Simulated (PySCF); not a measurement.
Gas-phase reaction: 2 SiH3Br + H2 ⇌ 2 HBr + 2 SiH3

Method: PySCF energies (xtb for GFN2) plus ideal-gas RRHO corrections (1 bar). The comparison is the NASA 1993 polynomial table, which mixes measured and estimated data. After a fit of one offset per element over all species, the range-separated, M06-2X, PBE0/def2-QZVP and CCSD(T)/def2-TZVPP enthalpies, where run, lie to one side of the table for SiH3 (-20 kJ/mol): a fault of the table's entry, another state or a shared error of the levels is possible; this was not checked at source. † marks an energy on the PBE0/def2-TZVP geometry and frequencies; other levels use their own. 6-31G* has spherical d functions here. Open shells (unrestricted): SiH3 (multiplicity 2); the rest are closed-shell singlets. GFN2 has no spin-polarisation term. Br: all electrons, no relativistic terms. For this reaction the table lies outside the span of B3LYP, CCSD(T), M06-2X, MP2, PBE0, r2SCAN, ωB97M-V, ωB97X-V in their largest bases here; which side is off was not settled. The harmonic model lacks anharmonicity and excited electronic states, which grow with temperature; levels with a mode under 35 cm⁻¹ are left out. The table's entry may be an old estimate for SiH3Br, SiH3 (not checked at source).

log10 K (1 bar standard state):

| T (K) | table | BLYP/def2-TZVP† | GFN2-xTB | HF/6-31G* | HF/def2-TZVP† |
|---|---|---|---|---|---|
| 1200 | -13.0 | -10.0 | -14.8 | -8.3 | -8.2 |
| 1400 | -9.9 | -7.3 | -11.5 | -5.8 | -5.8 |
| 1600 | -7.6 | -5.3 | -9.0 | -4.0 | -4.0 |
| 1800 | -5.8 | -3.8 | -7.1 | -2.6 | -2.7 |
| 2500 | -1.9 | -0.4 | -2.8 | 0.4 | 0.4 |
Ten kJ in ΔG° is worth 0.44 decades in K at 1200 K and 0.21 at 2500 K.
